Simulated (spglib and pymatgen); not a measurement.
Space group Pnma (No. 62); a = 9.3135 Å, b = 10.7553 Å, c = 9.5090 Å, α = 90.00°, β = 90.00°, γ = 90.00°

| atom | site | symmetry | x | y | z |
|---|---|---|---|---|---|
| K | 8d | 1 | 0.0598 | 0.0450 | 0.2878 |
| K | 4c | .m. | 0.1333 | 0.7500 | 0.0768 |
| Nb | 4c | .m. | 0.2864 | 0.2500 | 0.0122 |
| S | 8d | 1 | 0.1656 | 0.0743 | 0.9480 |
| S | 4c | .m. | 0.3115 | 0.2500 | 0.2516 |
| S | 4c | .m. | 0.0098 | 0.2500 | 0.5888 |

**Question.** Compute the powder pattern for neutron radiation (λ = 1.5401 Å).

**Answer.** Simulated powder pattern, neutron, λ = 1.5401 Å (kinematic, ideal powder, no thermal factors, coherent scattering alone; the 30 strongest lines at most, above 1 %, up to 2θ = 90°):

```json
[
 {"2θ (°)": "15.64", "I/Imax (%)": "100", "hkl": "(111)"},
 {"2θ (°)": "16.47", "I/Imax (%)": "28", "hkl": "(020)"},
 {"2θ (°)": "24.97", "I/Imax (%)": "56", "hkl": "(022)"},
 {"2θ (°)": "25.27", "I/Imax (%)": "40", "hkl": "(220)"},
 {"2θ (°)": "26.77", "I/Imax (%)": "83", "hkl": "(202)+(122)"},
 {"2θ (°)": "29.34", "I/Imax (%)": "50", "hkl": "(013)"},
 {"2θ (°)": "30.90", "I/Imax (%)": "47", "hkl": "(113)"},
 {"2θ (°)": "31.40", "I/Imax (%)": "46", "hkl": "(311)"},
 {"2θ (°)": "31.46", "I/Imax (%)": "99", "hkl": "(230)"},
 {"2θ (°)": "32.87", "I/Imax (%)": "47", "hkl": "(231)"},
 {"2θ (°)": "33.28", "I/Imax (%)": "49", "hkl": "(040)"},
 {"2θ (°)": "35.49", "I/Imax (%)": "25", "hkl": "(312)"},
 {"2θ (°)": "38.16", "I/Imax (%)": "50", "hkl": "(223)"},
 {"2θ (°)": "39.81", "I/Imax (%)": "29", "hkl": "(401)+(241)"},
 {"2θ (°)": "42.65", "I/Imax (%)": "24", "hkl": "(124)+(204)"},
 {"2θ (°)": "46.02", "I/Imax (%)": "48", "hkl": "(224)"},
 {"2θ (°)": "48.19", "I/Imax (%)": "25", "hkl": "(333)"},
 {"2θ (°)": "48.94", "I/Imax (%)": "29", "hkl": "(314)"},
 {"2θ (°)": "50.47", "I/Imax (%)": "49", "hkl": "(432)+(252)"},
 {"2θ (°)": "50.88", "I/Imax (%)": "37", "hkl": "(060)"},
 {"2θ (°)": "51.27", "I/Imax (%)": "39", "hkl": "(053)"},
 {"2θ (°)": "52.27", "I/Imax (%)": "29", "hkl": "(153)"},
 {"2θ (°)": "52.84", "I/Imax (%)": "48", "hkl": "(521)+(441)"},
 {"2θ (°)": "55.52", "I/Imax (%)": "28", "hkl": "(135)"},
 {"2θ (°)": "56.44", "I/Imax (%)": "29", "hkl": "(531)"},
 {"2θ (°)": "59.47", "I/Imax (%)": "28", "hkl": "(325)"},
 {"2θ (°)": "61.25", "I/Imax (%)": "25", "hkl": "(541)"},
 {"2θ (°)": "65.75", "I/Imax (%)": "33", "hkl": "(354)"},
 {"2θ (°)": "78.13", "I/Imax (%)": "26", "hkl": "(634)"},
 {"2θ (°)": "80.15", "I/Imax (%)": "36", "hkl": "(283)+(723)"}
]
```

Coordinates from mp-18383 of the Materials Project (computed, not measured). By spglib and pymatgen, symprec 0.01 Å.
